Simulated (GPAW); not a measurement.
# S/Pd(110): work function by functional and basis

Aim: the work function of both faces of S/Pd(110), and its spread over functionals and bases.

Calculated with GPAW 26.7.0; GPAW, PAW setups; slab in vacuum, relaxation, in the first sound run; inputs show where later runs differ.

This is a report of a sequence of runs, with most program output left out.

### Step 1. The starting structure

The cell holds 6 atoms: 5 Pd and 1 S. Its edges and angles: a = 3.890 Å, b = 2.751 Å, c = 22.444 Å, α = 90.0°, β = 90.0°, γ = 90.0°. Vacuum lies along c.

### Step 2. Relaxation

The atoms are relaxed first, since the surface dipole, and with it the work function, follows the positions of the outer layers. The lowest 3 atoms are held at bulk positions and keep their forces.

run.py

```python
import json
import numpy as np
from ase import Atoms
from ase.constraints import FixAtoms
from ase.optimize import BFGS
from gpaw import GPAW, PW

slab = Atoms(
    ['Pd', 'Pd', 'Pd', 'Pd', 'Pd', 'S'],
    positions=[
        [0.00000, 0.00000, 8.00000],
        [1.94500, 1.37532, 9.37532],
        [0.00000, 0.00000, 10.75065],
        [1.94500, 1.37532, 12.12597],
        [0.00000, 0.00000, 13.50129],
        [1.94500, 1.37532, 14.44432]],
    cell=[[3.89, 0.0, 0.0], [0.0, 2.75065, 0.0], [0.0, 0.0, 22.44432]],
    pbc=[True, True, False])

slab.calc = GPAW(mode=PW(400), xc='PBE', kpts={'size': (8, 11, 1), 'gamma': True},
                 occupations={'name': 'fermi-dirac', 'width': 0.1}, nbands='160%',
                 convergence={'density': 1e-05}, maxiter=200,
                 poissonsolver={'dipolelayer': 'xy'},
                 symmetry={'tolerance': 1e-3, 'extra_ids': [1, 1, 1, 0, 0, 0]}, txt='slab.txt')
result = {}
slab.set_constraint(FixAtoms([0, 1, 2]))
path = []
opt = BFGS(slab, maxstep=0.2)
opt.attach(lambda: path.append((slab.get_potential_energy(), slab.positions.tolist(), slab.get_forces().tolist())))
result['relaxed'] = bool(opt.run(fmax=0.03, steps=40))
result['path'] = path
energy = slab.get_potential_energy()
fermi = slab.calc.get_fermi_level()
v = slab.calc.get_electrostatic_potential().mean((0, 1)) - fermi
n = slab.calc.get_pseudo_density().mean((0, 1))
L = slab.cell[2, 2]
z = np.arange(len(v)) * L / len(v)
low, high = slab.positions[:, 2].min(), slab.positions[:, 2].max()
below, above = np.interp([low - 5.8, high + 5.8], z, v)
slopes = [np.interp(x, z, np.gradient(v, z)) for x in (low - 5.8, high + 5.8)]
eps = np.array([[slab.calc.get_eigenvalues(k, s) for k in range(len(slab.calc.get_ibz_k_points()))]
                for s in range(slab.calc.get_number_of_spins())]) - fermi
top, bottom = eps[eps < 0].max(), eps[eps > 0].min()
dipole = slab.get_dipole_moment()[2]
print(f'energy {energy:.4f} eV, Fermi level {fermi:.4f} eV, dipole {dipole:.5f} e A')
print(f'potential 5.8 A off the faces, from the Fermi level: lower {below:.4f} eV, upper {above:.4f} eV')
print(f'slope of the potential there: lower {slopes[0]:.5f}, upper {slopes[1]:.5f} eV/A')
print(f'nearest levels on the mesh: {top:.4f} and {bottom:.4f} eV')
print('magnetic moment', round(slab.get_magnetic_moment(), 3))
result.update(energy=energy, fermi=fermi, dipole=dipole, below=below, above=above, slopes=slopes, edges=[top, bottom],
              z=z.tolist(), v=v.tolist(), n=n.tolist(), positions=slab.positions.tolist(),
              forces=slab.get_forces(apply_constraint=False).tolist(), moments=slab.get_magnetic_moments().tolist())
json.dump(result, open('result.json', 'w'))
```

Command:

```console
> OMP_NUM_THREADS=1 OPENBLAS_NUM_THREADS=1 python run.py
```

Run time: 54 min. Hardware: 1 thread of Arm Neoverse V1, shared host; peak memory 0.36 GiB.

The steps of the relaxation:

```
step  energy less that of the first step (eV)  largest force (eV/Å)
   1                                   0.0000                1.3952
   2                                  -0.0293                1.2423
   3                                  -0.1444                0.2373
   4                                  -0.1482                0.2877
   5                                  -0.1524                0.3126
   6                                  -0.1589                0.2913
   7                                  -0.1665                0.1991
   8                                  -0.1725                0.1351
   9                                  -0.1739                0.0820
  10                                  -0.1741                0.0475
  11                                  -0.1743                0.0311
  12                                  -0.1745                0.0094
```

The atoms that moved most (Å):

```
atom     dx     dy     dz  length
 Pd5  0.000  0.000  0.301   0.301
  S6  0.000  0.000  0.078   0.078
 Pd4  0.000  0.000  0.072   0.072
```

The relaxed structure:

```cif
data_structure
_symmetry_space_group_name_H-M 'P 1'
_symmetry_Int_Tables_number 1
_cell_length_a 3.8900
_cell_length_b 2.7506
_cell_length_c 22.4443
_cell_angle_alpha 90.000
_cell_angle_beta 90.000
_cell_angle_gamma 90.000
_cell_volume 240.15
loop_
_atom_site_label
_atom_site_type_symbol
_atom_site_fract_x
_atom_site_fract_y
_atom_site_fract_z
_atom_site_occupancy
Pd1 Pd 0.00000 0.00000 0.35644 1
Pd2 Pd 0.50000 0.50000 0.41771 1
Pd3 Pd 0.00000 0.00000 0.47899 1
Pd4 Pd 0.50000 0.50000 0.54347 1
Pd5 Pd 0.00000 0.00000 0.61494 1
S6 S 0.50000 0.50000 0.64704 1
```

This step gave:

```
dipole along the normal                    : -0.009902 e·Å
levels nearest the Fermi level on the mesh : -0.005138, 0.008395 eV from the Fermi level
upper work function                        : 4.808 eV
lower work function                        : 4.648 eV
```

The electrostatic potential energy of an electron (without an applied field's), less the Fermi level, planar mean oscillates, so the rows of the table below give means over windows of 1.39 Å about each position, cut where the curve ends. Its maxima inside the range that stand out by 2 % of the span (Å: eV): 8.7: -5.58, 10.0: -5.82, 11.4: -5.05, 12.9: -3.53. Its minima: 8.0: -12.6, 9.4: -13.2, 10.8: -13.2, 12.2: -13.0, 14.4: -20.5.

The electrostatic potential energy of an electron (without an applied field's), less the Fermi level, planar mean by z; means over each step:

```
z (Å)  electrostatic potential energy of an electron (without an applied field's), less the Fermi level, planar mean (eV)
 0.69                                                                                                                4.66
 2.08                                                                                                                4.65
 3.48                                                                                                                4.65
 4.87                                                                                                                4.64
 6.26                                                                                                                4.16
 7.65                                                                                                               -6.04
 9.04                                                                                                               -9.31
10.43                                                                                                               -9.42
11.82                                                                                                               -8.88
13.21                                                                                                               -8.65
14.60                                                                                                               -13.4
15.99                                                                                                                3.89
17.38                                                                                                                4.80
18.77                                                                                                                4.81
20.16                                                                                                                4.81
21.55                                                                                                                4.81
```

The pseudo valence density, planar mean oscillates, so the rows of the table below give means over windows of 1 Å about each position, cut where the curve ends. Its maxima inside the range that stand out by 2 % of the span (Å: e/Å³): 7.9: 1.65, 9.4: 1.76, 10.7: 1.73, 12.2: 1.76, 13.9: 1.85. Its minima: 8.8: 0.575, 10.0: 0.554, 11.5: 0.502, 13.0: 0.417.

Table of pseudo valence density, planar mean by z; means over each step:

z (Å), pseudo valence density, planar mean (e/Å³) and a bar:
```
        4       0.00 
        5       0.00 
        6       0.01 
        7       0.16 ####
        8       1.20 ###########################
        9       1.07 ########################
       10       0.92 #####################
       11       1.14 ##########################
       12       1.16 ##########################
       13       0.67 ###############
       14       1.32 ##############################
       15       0.35 ########
       16       0.04 #
       17       0.00 
       18       0.00
```

The relaxation lowered the energy of the cell by 0.175 eV (energies extrapolated to zero smearing; the optimiser's log prints free energies). The largest force left on a free atom is 0.0094 eV/Å.

### Step 3. Plane waves, PBE

With the geometry fixed, the planar mean of the potential gives the vacuum level on each side.

This step: GPAW, PAW setups; slab in vacuum (GPAW 26.7.0).

Changes to run.py since step 2:

```diff
@@ -3,4 +3,2 @@
 from ase import Atoms
-from ase.constraints import FixAtoms
-from ase.optimize import BFGS
 from gpaw import GPAW, PW
@@ -13,5 +11,5 @@
         [0.00000, 0.00000, 10.75065],
-        [1.94500, 1.37532, 12.12597],
-        [0.00000, 0.00000, 13.50129],
-        [1.94500, 1.37532, 14.44432]],
+        [1.94500, 1.37532, 12.19783],
+        [-0.00000, 0.00000, 13.80199],
+        [1.94500, 1.37532, 14.52242]],
     cell=[[3.89, 0.0, 0.0], [0.0, 2.75065, 0.0], [0.0, 0.0, 22.44432]],
@@ -23,10 +21,4 @@
                  poissonsolver={'dipolelayer': 'xy'},
-                 symmetry={'tolerance': 1e-3, 'extra_ids': [1, 1, 1, 0, 0, 0]}, txt='slab.txt')
+                 symmetry={'tolerance': 1e-3}, txt='slab.txt')
 result = {}
-slab.set_constraint(FixAtoms([0, 1, 2]))
-path = []
-opt = BFGS(slab, maxstep=0.2)
-opt.attach(lambda: path.append((slab.get_potential_energy(), slab.positions.tolist(), slab.get_forces().tolist())))
-result['relaxed'] = bool(opt.run(fmax=0.03, steps=40))
-result['path'] = path
 energy = slab.get_potential_energy()
```

Wall time 8.8 min (1 thread); peak memory 0.35 GiB.

This step gave:

```yaml
dipole_along_the_normal: -0.009468 e·Å
levels_nearest_the_fermi_level_on_the_mesh: -0.005267, 0.008291 eV from the Fermi level
lower_work_function: 4.647 eV
```

The electrostatic potential energy of an electron (without an applied field's), less the Fermi level, planar mean oscillates, so the rows of the table below give means over windows of 1.39 Å about each position, cut where the curve ends. Its maxima inside the range that stand out by 2 % of the span (Å: eV): 8.7: -5.58, 10.0: -5.82, 11.4: -5.05, 12.9: -3.53. Its minima: 8.0: -12.6, 9.4: -13.2, 10.8: -13.2, 12.2: -13.0, 14.4: -20.5.

Electrostatic potential energy of an electron (without an applied field's), less the Fermi level, planar mean against z; means over each step:

(Unchanged from step 2.)

Table of pseudo valence density, planar mean by z:

z (Å), pseudo valence density, planar mean (e/Å³) and a bar:
```
     0.00       0.00 
     0.64       0.00 
     1.28       0.00 
     1.71       0.00 
     2.35       0.00 
     2.99       0.00 
     3.63       0.00 
     4.28       0.00 
     4.70       0.00 
     5.34       0.00 
     5.99       0.01 
     6.63       0.03 #
     7.27       0.24 ####
     7.91       1.65 ###########################
     8.34       1.02 #################
     8.98       0.87 ##############
     9.62       1.30 #####################
    10.26       0.70 ###########
    10.90       1.56 #########################
    11.33       0.55 #########
    11.97       1.34 ######################
    12.61       0.77 #############
    13.25       0.57 #########
    13.89       1.85 ##############################
    14.32       0.80 #############
    14.96       0.38 ######
    15.60       0.08 #
    16.25       0.01 
    16.89       0.00 
    17.53       0.00 
    17.96       0.00 
    18.60       0.00 
    19.24       0.00 
    19.88       0.00 
    20.52       0.00 
    20.95       0.00 
    21.59       0.00 
    22.23       0.00
```

Force by atom:

```
atom  x (eV/Å)  y (eV/Å)  z (eV/Å)   size
 Pd1     0.000     0.000     0.160  0.160
 Pd2     0.000     0.000    -0.295  0.295
 Pd3     0.000     0.000     0.119  0.119
 Pd4     0.000     0.000     0.009  0.009
 Pd5     0.000     0.000     0.009  0.009
  S6     0.000     0.000    -0.002  0.002
```

The potential is flat to 3.6e-5 eV/Å where it is read, so the vacuum is wide enough.

### Step 4. Self-consistent run: xc = "revPBE"

The same geometry under revPBE, to see how far the functional moves the levels against the vacuum.

Changes to run.py since step 3:

```diff
@@ -17,3 +17,3 @@
 
-slab.calc = GPAW(mode=PW(400), xc='PBE', kpts={'size': (8, 11, 1), 'gamma': True},
+slab.calc = GPAW(mode=PW(400), xc='revPBE', kpts={'size': (8, 11, 1), 'gamma': True},
                  occupations={'name': 'fermi-dirac', 'width': 0.1}, nbands='160%',
```

The job ended after 9 min (1 thread; peak memory 0.35 GiB).

Numbers from this step:

```
dipole along the normal                    : -0.01328 e·Å
levels nearest the Fermi level on the mesh : -0.006782, 0.006851 eV from the Fermi level
upper work function                        : 4.700 eV
lower work function                        : 4.475 eV
```

The electrostatic potential energy of an electron (without an applied field's), less the Fermi level, planar mean oscillates, so the rows of the table below give means over windows of 1.39 Å about each position, cut where the curve ends. Its maxima inside the range that stand out by 2 % of the span (Å: eV): 8.7: -5.66, 10.0: -5.89, 11.4: -5.13, 12.9: -3.61. Its minima: 8.0: -12.7, 9.4: -13.3, 10.8: -13.2, 12.2: -13.1, 14.4: -20.6.

Table of electrostatic potential energy of an electron (without an applied field's), less the Fermi level, planar mean by z; means over each step:

z (Å), electrostatic potential energy of an electron (without an applied field's), less the Fermi level, planar mean (eV) and a bar from the least value:
```
     0.69        4.5 ##############################
     2.08        4.5 ##############################
     3.48        4.5 ##############################
     4.87        4.5 ##############################
     6.26        4.0 #############################
     7.65       -6.1 ############
     9.04       -9.4 #######
    10.43       -9.5 #######
    11.82       -8.9 #######
    13.21       -8.7 ########
    14.60      -13.5 
    15.99        3.8 #############################
    17.38        4.7 ##############################
    18.77        4.7 ##############################
    20.16        4.7 ##############################
    21.55        4.7 ##############################
```

Table of pseudo valence density, planar mean by z:

```
z (Å)  pseudo valence density, planar mean (e/Å³)
 0.00                                           0
 0.64                                           0
 1.28                                           0
 1.71                                           0
 2.35                                           0
 2.99                                      2.7e-6
 3.63                                      1.3e-5
 4.28                                      6.3e-5
 4.70                                      1.9e-4
 5.34                                      9.5e-4
 5.99                                     0.00521
 6.63                                      0.0324
 7.27                                       0.239
 7.91                                        1.65
 8.34                                        1.02
 8.98                                       0.874
 9.62                                        1.31
10.26                                       0.695
10.90                                        1.56
11.33                                       0.550
11.97                                        1.34
12.61                                       0.774
13.25                                       0.567
13.89                                        1.86
14.32                                       0.803
14.96                                       0.383
15.60                                      0.0838
16.25                                      0.0106
16.89                                     0.00136
17.53                                      1.9e-4
17.96                                      5.0e-5
18.60                                      7.5e-6
19.24                                           0
19.88                                           0
20.52                                           0
20.95                                           0
21.59                                           0
22.23                                           0
```

Force by atom:

```
atom  x (eV/Å)  y (eV/Å)  z (eV/Å)   size
 Pd1     0.000     0.000    -0.050  0.050
 Pd2     0.000     0.000    -0.322  0.322
 Pd3     0.000     0.000     0.146  0.146
 Pd4     0.000     0.000    -0.010  0.010
 Pd5     0.000     0.000     0.060  0.060
  S6     0.000     0.000     0.176  0.176
```

The upper face's work function is 4.700 eV, against 4.808 eV in the first plane-wave PBE run at this geometry.

### Step 5. OptPBE vdW: xc = "optPBE-vdW"

The same geometry under optPBE-vdW, to see how far the functional moves the levels against the vacuum (the van der Waals functionals take revPBE setups).

Changes to run.py since step 4:

```diff
@@ -17,3 +17,3 @@
 
-slab.calc = GPAW(mode=PW(400), xc='revPBE', kpts={'size': (8, 11, 1), 'gamma': True},
+slab.calc = GPAW(mode=PW(400), xc='optPBE-vdW', kpts={'size': (8, 11, 1), 'gamma': True},
                  occupations={'name': 'fermi-dirac', 'width': 0.1}, nbands='160%',
```

Wall time 9 min (1 thread); peak memory 0.49 GiB.

This step gave:

```
dipole along the normal                    : -0.009496 e·Å
levels nearest the Fermi level on the mesh : -0.007546, 0.005448 eV from the Fermi level
upper work function                        : 5.016 eV
lower work function                        : 4.855 eV
```

The electrostatic potential energy of an electron (without an applied field's), less the Fermi level, planar mean oscillates, so the rows of the table below give means over windows of 1.39 Å about each position, cut where the curve ends. Its maxima inside the range that stand out by 2 % of the span (Å: eV): 8.7: -5.57, 10.0: -5.79, 11.4: -5.03, 12.9: -3.55. Its minima: 8.0: -12.6, 9.4: -13.2, 10.8: -13.1, 12.2: -13.0, 14.4: -20.4.

Electrostatic potential energy of an electron (without an applied field's), less the Fermi level, planar mean against z; means over each step:

```
z (Å)  electrostatic potential energy of an electron (without an applied field's), less the Fermi level, planar mean (eV)
 0.69                                                                                                                4.87
 2.08                                                                                                                4.85
 3.48                                                                                                                4.85
 4.87                                                                                                                4.84
 6.26                                                                                                                4.31
 7.65                                                                                                               -5.97
 9.04                                                                                                               -9.28
10.43                                                                                                               -9.39
11.82                                                                                                               -8.84
13.21                                                                                                               -8.63
14.60                                                                                                               -13.3
15.99                                                                                                                4.04
17.38                                                                                                                5.00
18.77                                                                                                                5.02
20.16                                                                                                                5.02
21.55                                                                                                                5.01
```

The upper face's work function is 5.016 eV, against 4.808 eV in the first plane-wave PBE run at this geometry.

[end of part 1 of 2]

[Logs are printed without paths, hosts, clocks, repeated set-up lines and the standing remarks that a program may print on its own settings, such as how far it seeks lower states.]

[Hosts, paths, dates, database ids (printed as entryN), source tags and the programs' standing remarks are cut or masked in the printed files.]
